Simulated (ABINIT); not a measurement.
An input for ABINIT 10.8.3 (InP (F-43m)):

```
acell 3*1.0 Angstrom
rprim 
  -0.000000000000 2.934350000000 2.934350000000
  2.934350000000 -0.000000000000 2.934350000000
  2.934350000000 2.934350000000 -0.000000000000
ntypat 2
znucl 49 15
natom 2
typat 1 2
xred 
  0.000000000000 0.000000000000 0.000000000000
  0.250000000000 0.250000000000 0.250000000000
pp_dirpath "pseudos"
pseudos "In.upf, P.upf"
ecut 33
ngkpt 4 4 4
nshiftk 1
shiftk 0 0 0
kptopt 1
chksymbreak 0
istwfk *1
occopt 1
irdwfk 1
optdriver 4
nband 163
gwcalctyp 28
ecutsigx 33
symsigma 0
nkptgw 8
kptgw 
  0.0000000000 0.0000000000 0.0000000000
  0.2500000000 0.0000000000 0.0000000000
  0.5000000000 0.0000000000 0.0000000000
  0.2500000000 0.2500000000 0.0000000000
  0.5000000000 0.2500000000 0.0000000000
  -0.2500000000 0.2500000000 0.0000000000
  0.5000000000 0.5000000000 0.0000000000
  -0.2500000000 0.5000000000 0.2500000000
bdgw 
  11 23
  11 23
  11 23
  11 23
  11 23
  11 23
  11 23
  11 23
ecuteps 8.3
irdscr 1
ppmodel 1
irdqps 1
rhoqpmix 0.3
indata_prefix "in"
outdata_prefix "out"
tmpdata_prefix "tmp"
```

```sh
OMP_NUM_THREADS=1 mpirun -n 4 abinit run.abi > log
```

**Question.** Estimate wall time and host memory on 4 MPI ranks of Arm Neoverse V2, shared host.

It took 9.5 min; on shared hardware allow 4.7 min to 19 min. Peak host memory was 1.6 GiB.

[Paths, hosts, dates, memory and timing lines, banners, echoed tables and standing remarks are left out of the program output.]

[Logs are printed without paths, hosts, clocks, repeated set-up lines and the standing remarks that a program may print on its own settings, such as how far it seeks lower states.]

[Runs of the session that timed out or met a known fault of the program may be left out.]

[Hosts, paths, dates, database ids (printed as entryN), source tags and the programs' standing remarks are cut or masked in the printed files.]

[G0W0 gaps are taken among the corrected bands and points alone; a level outside them can change the order at an edge.]

[Where the unnamed code stands beside ABINIT at settings called matched, ABINIT's density can come from a denser mesh and the files from another edition; pairs whose starting gaps differed by over 0.03 eV were left out, so agreement reads better than it is.]
